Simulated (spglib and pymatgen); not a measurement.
Rb2NaErCl6 structure problem

```yaml
crystal:
  lattice:
    - [0.00000, 5.37713, 5.37713]
    - [5.37713, 0.00000, 5.37713]
    - [5.37713, 5.37713, 0.00000]
  atoms:
    - { symbol: Rb, position: [0.75000, 0.75000, 0.75000] }
    - { symbol: Rb, position: [0.25000, 0.25000, 0.25000] }
    - { symbol: Na, position: [0.50000, 0.50000, 0.50000] }
    - { symbol: Er, position: [0.00000, 0.00000, 0.00000] }
    - { symbol: Cl, position: [0.75730, 0.24270, 0.24270] }
    - { symbol: Cl, position: [0.24270, 0.75730, 0.75730] }
    - { symbol: Cl, position: [0.24270, 0.75730, 0.24270] }
    - { symbol: Cl, position: [0.75730, 0.24270, 0.75730] }
    - { symbol: Cl, position: [0.24270, 0.24270, 0.75730] }
    - { symbol: Cl, position: [0.75730, 0.75730, 0.24270] }
```

Question: Give the reciprocal lattice vectors (with 2π) and the volume of the Brillouin zone.

Answer: rows in 1/Å:
```
-0.5843   0.5843   0.5843
 0.5843  -0.5843   0.5843
 0.5843   0.5843  -0.5843
```

Zone volume 0.7977 Å⁻³.

Question: Reduce the Γ-centred 4×4×4 Monkhorst–Pack mesh by symmetry and time reversal: how many points are left?

Answer: 8 of 64.

Question: Which high-symmetry points and path would a band plot use?

Answer: One answer among several that fit: the path of Hinuma et al. (seekpath, lattice type cF2): Γ–X, X–U, K–Γ, Γ–L, L–W, W–X.

```
point      k1      k2      k3
-----  ------  ------  ------
Γ      0.0000  0.0000  0.0000
X      0.5000  0.0000  0.5000
U      0.6250  0.2500  0.6250
K      0.3750  0.3750  0.7500
L      0.5000  0.5000  0.5000
W      0.5000  0.2500  0.7500
```

Structure: Materials Project mp-1114024, relaxed with DFT. By spglib and pymatgen, symprec 0.01 Å.
